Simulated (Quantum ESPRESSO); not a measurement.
Output of a Quantum ESPRESSO run (abridged):

```
     Message from routine setup:
     using ibrav=0 with symmetry is DISCOURAGED, use correct ibrav instead
     G-vector sticks info
     --------------------
     sticks:   dense  smooth     PW     G-vecs:    dense   smooth      PW
     Sum         955     757    211                26641    19081    2991

     bravais-lattice index     =            0
     lattice parameter (alat)  =       8.2829  a.u.
     unit-cell volume          =     557.4400 (a.u.)^3
     number of atoms/cell      =            3
     number of atomic types    =            1
     number of electrons       =        18.00
     number of Kohn-Sham states=           13
     kinetic-energy cutoff     =      40.0000  Ry
     charge density cutoff     =     200.0000  Ry
     scf convergence threshold =      1.0E-10
     mixing beta               =       0.7000
     number of iterations used =            8  plain     mixing
     Exchange-correlation= SLA  PZ   NOGX NOGC
                           (   1   1   0   0   0   0   0)

     crystal axes: (cart. coord. in units of alat)
               a(1) = (   0.500000  -0.866025   0.000000 )
               a(2) = (   0.500000   0.866025   0.000000 )
               a(3) = (   0.000000   0.000000   1.132723 )

     reciprocal axes: (cart. coord. in units 2 pi/alat)
               b(1) = (  1.000000 -0.577350  0.000000 )
               b(2) = (  1.000000  0.577350 -0.000000 )
               b(3) = ( -0.000000  0.000000  0.882828 )

     ./se_lda_v1.uspp.F.UPF
     Pseudo is Ultrasoft + core correction, Zval =  6.0
     Using radial grid of  877 points,  6 beta functions with:
     Q(r) pseudized with  8 coefficients,  rinner =    1.300   1.300   1.300
                                                       1.300   1.300

     atomic species   valence    mass     pseudopotential
     Se                6.00    78.97100     Se( 1.00)

      6 Sym. Ops. (no inversion) found ( 4 have fractional translation)

   Cartesian axes

     site n.     atom                  positions (alat units)
         1        Se     tau(   1) = (   0.1125000   0.1948557   0.7551487  )
         2        Se     tau(   2) = (   0.7750000   0.0000000   0.0000000  )
         3        Se     tau(   3) = (   0.1125000  -0.1948557   0.3775744  )

     number of k points=    12  Fermi-Dirac smearing, width (Ry)=  0.0007
                       cart. coord. in units 2pi/alat
        k(    1) = (   0.0000000   0.0000000   0.0000000), wk =   0.0266667
        k(    2) = (   0.0000000   0.0000000   0.2942761), wk =   0.0533333
        k(    3) = (   0.2000000   0.1154701   0.0000000), wk =   0.1600000
   [... 9 lines left out ...]

     Dense  grid:    26641 G-vectors     FFT dimensions: (  40,  40,  45)

     Smooth grid:    19081 G-vectors     FFT dimensions: (  36,  36,  45)

     Initial potential from superposition of free atoms

     starting charge      17.9998, renormalised to      18.0000

     Self-consistent Calculation

     iteration #  1     ecut=    40.00 Ry     beta= 0.70
     Davidson diagonalization with overlap
     ethr =  1.00E-02,  avg # of iterations =  5.8

     Threshold (ethr) on eigenvalues was too large:
     Diagonalizing with lowered threshold

     Davidson diagonalization with overlap
     ethr =  1.56E-04,  avg # of iterations =  2.3

     total energy              =    -129.55089174 Ry
     estimated scf accuracy    <       0.02664855 Ry

     iteration #  2     ecut=    40.00 Ry     beta= 0.70
     Davidson diagonalization with overlap
     ethr =  1.48E-04,  avg # of iterations =  1.2

     total energy              =    -129.55253463 Ry
     estimated scf accuracy    <       0.00128707 Ry

     iteration #  3     ecut=    40.00 Ry     beta= 0.70
     Davidson diagonalization with overlap
     ethr =  7.15E-06,  avg # of iterations =  4.0

     total energy              =    -129.55286759 Ry
     estimated scf accuracy    <       0.00010100 Ry

   [... 2 blocks of this kind left out ...]

     iteration #  6     ecut=    40.00 Ry     beta= 0.70
     Davidson diagonalization with overlap
     ethr =  8.42E-10,  avg # of iterations =  5.4

     total energy              =    -129.55300663 Ry
     estimated scf accuracy    <          6.6E-09 Ry

     iteration #  7     ecut=    40.00 Ry     beta= 0.70
     Davidson diagonalization with overlap
     ethr =  3.65E-11,  avg # of iterations =  4.8

     End of self-consistent calculation

          k = 0.0000 0.0000 0.0000 (  2413 PWs)   bands (ev):

   -11.4598  -7.3965  -7.3965   0.5385   0.5385   0.6254   2.3559   2.3559
     3.9864   6.1669   6.1669   6.4703  10.2175

          k = 0.0000 0.0000 0.2943 (  2371 PWs)   bands (ev):

   -10.9428  -9.4778  -5.5344  -0.2585   0.8728   0.9572   2.5478   3.0502
     3.2914   5.5400   5.7034   5.7601  10.7810

   [... 10 blocks of this kind left out ...]

     the Fermi energy is     5.2708 ev

!    total energy              =    -129.55300664 Ry
     estimated scf accuracy    <          7.3E-11 Ry
     smearing contrib. (-TS)   =      -0.00000000 Ry
     internal energy E=F+TS    =    -129.55300664 Ry

     The total energy is F=E-TS. E is the sum of the following terms:
     one-electron contribution =       2.44414322 Ry
     hartree contribution      =       6.97216905 Ry
     xc contribution           =     -87.67923509 Ry
     ewald contribution        =     -51.29008382 Ry

     convergence has been achieved in   7 iterations

     Forces acting on atoms (cartesian axes, Ry/au):

     atom    1 type  1   force =     0.00290919    0.00503886   -0.00000000
     atom    2 type  1   force =    -0.00581838    0.00000000    0.00000000
     atom    3 type  1   force =     0.00290919   -0.00503886    0.00000000

     Total force =     0.010078     Total SCF correction =     0.000006

          total   stress  (Ry/bohr**3)                   (kbar)     P=      -16.66
  -0.00013673  -0.00000000  -0.00000000          -20.11       -0.00       -0.00
   0.00000000  -0.00013673  -0.00000000            0.00      -20.11       -0.00
  -0.00000000  -0.00000000  -0.00006636           -0.00       -0.00       -9.76

   JOB DONE.
```

**Question.** Write an input that gives this output.

**Answer.** Other spellings and defaults could give the same log, and not every line can be read from it. The input that was run (DFT, LDA (PZ), plane waves, GBRV 1.5 ultrasoft (LDA) pseudopotentials):

```fortran
&control
    calculation = 'scf'
    prefix = 'Se'
    outdir = './work'
    pseudo_dir = './'
    tprnfor = .true.
    tstress = .true.
/
&system
    ibrav = 0
    nat = 3
    ntyp = 1
    ecutwfc = 40
    ecutrho = 200
    occupations = 'smearing'
    smearing = 'fd'
    degauss = 0.000734986
/
&electrons
    conv_thr = 1.0d-10
/
ATOMIC_SPECIES
Se    78.9710  se_lda_v1.uspp.F.UPF
CELL_PARAMETERS bohr
   4.1414389511    -7.1731826798     0.0000000000
   4.1414389511     7.1731826798     0.0000000000
   0.0000000000     0.0000000000     9.3822067499
ATOMIC_POSITIONS crystal
Se    0.0000000000    0.2250000000    0.6666666667
Se    0.7750000000    0.7750000000    0.0000000000
Se    0.2250000000    0.0000000000    0.3333333333
K_POINTS automatic
5 5 3  0 0 0
```

The starting cell has typed, rounded lattice constants, without a prior relaxation at this level. Its lattice was rescaled by up to half a per cent.
